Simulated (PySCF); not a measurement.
Gas-phase reaction: 6 Ga(CH3)3 ⇌ 3 Ga2H6 + C6H6 + 3 C4H10 (isobutane)

Energies from PySCF, thermal terms from the rigid-rotor harmonic-oscillator model, ideal gas at 1 bar. † marks an energy on the PBE0/def2-TZVP geometry and frequencies. MP2 freezes the core. All species are closed-shell singlets. B3LYP is the form with VWN-RPA correlation. Ga: all electrons, no relativistic terms. Ga2H6: computed as isolated molecules; such fragments, hydroxides, amides, oligomers or adducts are transient or little studied in the gas. MP2 isn't extrapolated to the basis-set limit.

r2SCAN/def2-TZVP† gives ΔH°(298 K) = 260 kJ.

What do B3LYP/def2-TZVP†, ωB97X-V/def2-TZVP†, MP2/def2-TZVPP† give?

B3LYP/def2-TZVP†: 289 kJ; ωB97X-V/def2-TZVP†: 281 kJ; MP2/def2-TZVPP†: 356 kJ. For scale, ΔH°(298 K) is 260 kJ at this level, 292 kJ at ωB97M-V/def2-TZVP†, and runs from 135 to 358 kJ over the 17 levels computed.
